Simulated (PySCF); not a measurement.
Gas-phase reaction: 2 H2S + F2 ⇌ H2S2 + 2 HF

Computed with PySCF (xtb for GFN2) and rigid-rotor harmonic-oscillator thermochemistry at 1 bar. † marks an energy on the PBE0/def2-TZVP geometry and frequencies; other levels use their own. MP2 and CCSD(T) freeze the core. 6-31G* has spherical d functions here. All species are closed-shell singlets. B3LYP is the form with VWN-RPA correlation. MP2 isn't extrapolated to the basis-set limit. CCSD(T) isn't extrapolated to the basis-set limit.

| level | ΔH°(298 K), kJ |
|---|---|
| B3LYP/def2-TZVP† | [?] |
| CCSD(T)/def2-SVP† | -421 |
| GFN2-xTB | -322 |
| HF/6-31G* | -429 |
| M06-2X/def2-TZVP† | [?] |
| MP2/def2-SVP† | [?] |
| PBE/def2-SVP | [?] |
| PBE0/def2-SVP† | -426 |

Fill in the missing entries.


- B3LYP/def2-TZVP†, ΔH°(298 K), kJ: -456
- M06-2X/def2-TZVP†, ΔH°(298 K), kJ: -491
- MP2/def2-SVP†, ΔH°(298 K), kJ: -452
- PBE/def2-SVP, ΔH°(298 K), kJ: -390
